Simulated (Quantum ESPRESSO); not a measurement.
## Short convergence ladders for PbO₂ (Cmm2, 6 atoms in the cell)

```
PbO2
1.0
    4.97488     0.00000     0.00000
    0.00000     4.97488     0.00000
    0.00000     0.00000     3.40017
Pb O
2 4
Cartesian
  0.00000   0.00000   0.05000
  2.48744   2.48744   1.70009
  1.52729   1.52729   0.00000
  4.01473   0.96015   1.70009
  0.96015   4.01473   1.70009
  3.44759   3.44759   0.00000
```

Base method: PBE, GBRV 1.5 ultrasoft (PBE) pseudopotentials (plane waves; Quantum ESPRESSO 7.5).

Base settings: ecutwfc = 40 Ry; ecutrho = 200 Ry; occupations = smearing; smearing = fd; degauss = 0.0073499 Ry; potentials = {Pb: pb_pbe_v1.uspp.F.UPF, O: o_pbe_v1.2.uspp.F.UPF}; K_POINTS = automatic 3 3 4 0 0 0; conv_thr = 1e-10 Ry; mixing_beta = 0.4.

The count of work is k-points × plane waves × bands × iterations; it is no time. 

**The cutoff for other potential files**

Level: DFT, PBE, plane waves, SSSP 1.1.2 efficiency (PBE) pseudopotentials.

In this ladder: pseudopotentials = {Pb: Pb.pbe-dn-kjpaw_psl.0.2.2.UPF, O: O.pbe-n-kjpaw_psl.0.1.UPF}. Moved along: ecutrho.

The second cell is the first with its lattice scaled by 0.98.

The mesh stays at the base's, so the ladder's end is converged at best in this setting alone.

| ecutwfc | free energy less the last step's (meV/atom) | energy of the compressed cell less the first (meV/atom) | pressure (GPa) | largest difference of a force vector from the last step's (eV/Å) | count of work / last |
|---|---|---|---|---|---|
| 25 Ry | 2180.91 | 138.37 | -72.08 | 0.306 | 0.077 |
| 30 Ry | 674.71 | 108.25 | -26.05 | 0.104 | 0.12 |
| 38 Ry | 73.99 | 75.81 | 3.54 | 0.025 | 0.20 |
| 47 Ry | 20.09 | 76.13 | 8.93 | 0.010 | 0.27 |
| 55 Ry | 14.59 | 75.32 | 8.73 | 0.005 | 0.32 |
| 66 Ry | 6.42 | 75.11 | 8.72 | 0.001 | 0.44 |
| 82 Ry | 1.10 | 75.03 | 8.94 | 0.000 | 0.65 |
| 110 Ry | 0.00 | 75.01 | 8.97 | 0.000 | 1.0 |

Coarsest ecutwfc that holds the energy of the compressed cell less the first within 0.5 meV/atom of the last step, with all finer ones: 55 Ry, at 0.32 of the last step's count of work; the step before is off by 1.1 meV/atom.

Coarsest ecutwfc that holds the pressure within 0.5 GPa of the last step, with all finer ones: 47 Ry, at 0.27 of the last step's count of work; the step before is off by 5.4 GPa.

Coarsest ecutwfc that holds the free energy within 5 meV/atom of the last step, with all finer ones: 82 Ry; the step before is off by 6.4 meV/atom.

At the lowest cutoff the pressure lies 81.0 GPa under the last step's, the usual sign of Pulay stress in an incomplete plane-wave basis.

**The relaxed cell against the cutoff**

On PbO2 (P4_2/mnm, 6 atoms in the cell): atoms on their sites.

In this ladder: calculation = vc-relax; tprnfor = default; tstress = default. Moved along: ecutrho.

The mesh stays at the base's, so the ladder's end is converged at best in this setting alone.

```tsv
ecutwfc	relaxed volume (Å³/atom)	relaxation steps
20 Ry	11.411	7
24 Ry	12.689	5
28 Ry	13.643	4
34 Ry	14.491	5
40 Ry	14.745	7
48 Ry	14.737	7
60 Ry	14.748	7
80 Ry	14.750	7
```

Coarsest ecutwfc that holds the relaxed volume within 0.015 Å³/atom of the last step, with all finer ones: 40 Ry; the step before is off by 0.26 Å³/atom.

At the lowest cutoff the cell relaxes to a volume 23 % smaller than at the highest.

On the base run: the starting cell has typed, rounded lattice constants, without a prior relaxation at this level. Its lattice was rescaled by up to half a per cent. One atom was moved a little off its site on purpose. The run gives no clean gap (levels at the Fermi energy touch, overlap or are partly filled at this smearing), which alone does not show that the compound is a metal. Without a gap this mesh is coarse (it stands for a supercell whose shortest vector is 14 Å).
